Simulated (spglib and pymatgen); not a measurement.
Here is the system:

```cif
data_Al2Fe2La6S14
_chemical_formula_sum 'La6 Al2 Fe2 S14'
_space_group_name_H-M_alt 'P 1'
_space_group_IT_number 1
_cell_length_a 10.22582
_cell_length_b 10.22582
_cell_length_c 5.99538
_cell_angle_alpha 90.000
_cell_angle_beta 90.000
_cell_angle_gamma 120.000
loop_
_space_group_symop_operation_xyz
  'x, y, z'
loop_
_atom_site_label
_atom_site_type_symbol
_atom_site_fract_x
_atom_site_fract_y
_atom_site_fract_z
_atom_site_occupancy
La1 La 0.37562 0.14222 0.75625 1
La2 La 0.23340 0.37562 0.25625 1
La3 La 0.85778 0.23340 0.75625 1
La4 La 0.62438 0.85778 0.25625 1
La5 La 0.76660 0.62438 0.75625 1
La6 La 0.14222 0.76660 0.25625 1
Al1 Al 0.66667 0.33333 0.33667 1
Al2 Al 0.33333 0.66667 0.83667 1
Fe1 Fe 0.00000 0.00000 0.97865 1
Fe2 Fe 0.00000 0.00000 0.47865 1
S1 S 0.23211 0.08904 0.21486 1
S2 S 0.14307 0.23211 0.71486 1
S3 S 0.91096 0.14307 0.21486 1
S4 S 0.76789 0.91096 0.71486 1
S5 S 0.85693 0.76789 0.21486 1
S6 S 0.08904 0.85693 0.71486 1
S7 S 0.51933 0.41949 0.48096 1
S8 S 0.09984 0.51933 0.98096 1
S9 S 0.58051 0.09984 0.48096 1
S10 S 0.48067 0.58051 0.98096 1
S11 S 0.90016 0.48067 0.48096 1
S12 S 0.41949 0.90016 0.98096 1
S13 S 0.66667 0.33333 0.96689 1
S14 S 0.33333 0.66667 0.46689 1
```

Problem. Find the space group, the conventional cell and the occupied Wyckoff positions.

Solution. Hexagonal, point group 6, Pearson symbol hP24; the primitive cell holds 24 atoms. Sites, in one of the equivalent choices of origin:

Space group P6₃ (No. 173); a = 10.226 Å, b = 10.226 Å, c = 5.995 Å, α = 90.00°, β = 90.00°, γ = 120.00°

```tsv
atom	site	symmetry	x	y	z
La	6c	1	0.2334	0.3756	0.2563
Al	2b	3..	0.6667	0.3333	0.3367
Fe	2a	3..	0.0000	0.0000	0.4787
S	6c	1	0.2321	0.0890	0.2149
S	6c	1	0.5805	0.0998	0.4810
S	2b	3..	0.3333	0.6667	0.4669
```

The structure is the DFT-relaxed one (GGA, GGA+U or r2SCAN) of Materials Project entry mp-1192315. (spglib and pymatgen; tolerance 0.01 Å.)
